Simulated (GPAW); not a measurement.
## Whose spectrum is this?

Method: GPAW, LDA, RPA, without spin-orbit coupling, line width 0.15 eV (Lorentzian); metals get a typed carrier damping. The response is along the first axis of the cell.

(E (eV), Im ε): (0.00, 0.00), (0.50, 0.20), (1.00, 0.52), (1.50, 1.74), (2.00, 5.79), (2.50, 16.07), (3.00, 21.58), (3.50, 14.39), (4.00, 14.92), (4.50, 12.27), (5.00, 9.74), (5.50, 9.11), (6.00, 6.59), (6.50, 5.84), (7.00, 4.65), (7.50, 3.73), (8.00, 2.46), (8.50, 2.20), (9.00, 2.78), (9.50, 3.29), (10.00, 3.97)

Problem. Which of these systems gave the spectrum?
A. CaS (Fm-3m)
B. CdS (F-43m)
C. ZnS (F-43m)
D. MoS2 (P6_3/mmc)

Solution. D. MoS2 (P6_3/mmc): ε∞ = 14.01 along the first axis, strongest peak along the first axis at 2.94 eV. The others: CaS (Fm-3m), ε∞ = 4.98 along the first axis, strongest peak along the first axis at 6.02 eV; CdS (F-43m), ε∞ = 6.91 along the first axis, strongest peak along the first axis at 5.83 eV; ZnS (F-43m), ε∞ = 6.03 along the first axis, strongest peak along the first axis at 5.78 eV.

Wall times in the study that this comes from, which may hold more runs than are used here (GPAW, LDA), on shared hosts:

| run | formula | atoms | k-mesh | cutoff | local-field cutoff | hardware | runs | wall time |
| --- | --- | --- | --- | --- | --- | --- | --- | --- |
| SCF | MoS2 | 6 | 9×9×2 | 500 eV | – | 1 thread of Arm Neoverse V1 | 5 | 47 to 57 s each |
| states at fixed density | MoS2 | 6 | 12×12×3 | 500 eV | – | 1 thread of Arm Neoverse V1 | 5 | 7.2 to 8.7 min each |
| dielectric function | MoS2 | 6 | 12×12×3 | 500 eV | 50 eV | 1 thread of Arm Neoverse V1 | 1 | 58 s |
| SCF | CaS | 2 | 7×7×7 | 400 eV | – | 1 thread of Arm Neoverse V1 | 1 | 3.5 s |
| states at fixed density | CaS | 2 | 16×16×16 | 400 eV | – | 1 thread of Arm Neoverse V1 | 1 | 79 s |
| dielectric function | CaS | 2 | 16×16×16 | 400 eV | 30 eV | 1 thread of Arm Neoverse V1 | 1 | 12 s |
| SCF | CdS | 2 | 7×7×7 | 500 eV | – | 1 thread of Intel Xeon at 2.50GHz (Skylake/Cascade Lake) | 6 | 18 to 31 s each |
| states at fixed density | CdS | 2 | 10×10×10 | 500 eV | – | 1 thread of Intel Xeon at 2.50GHz (Skylake/Cascade Lake) | 6 | 1.8 to 5.1 min each |
| dielectric function | CdS | 2 | 10×10×10 | 500 eV | 50 eV | 1 thread of Intel Xeon at 2.50GHz (Skylake/Cascade Lake) | 1 | 21 s |
| SCF | ZnS | 2 | 7×7×7 | 500 eV | – | 1 thread of Arm Neoverse V1 | 7 | 4.6 to 7.5 s each |
| states at fixed density | ZnS | 2 | 11×11×11 | 500 eV | – | 1 thread of Arm Neoverse V1 | 7 | 31 to 62 s each |
| dielectric function | ZnS | 2 | 11×11×11 | 500 eV | 50 eV | 1 thread of Arm Neoverse V1 | 1 | 5.4 s |

Each time is that of one step. Some steps read the files of earlier runs, which need not all be listed here.
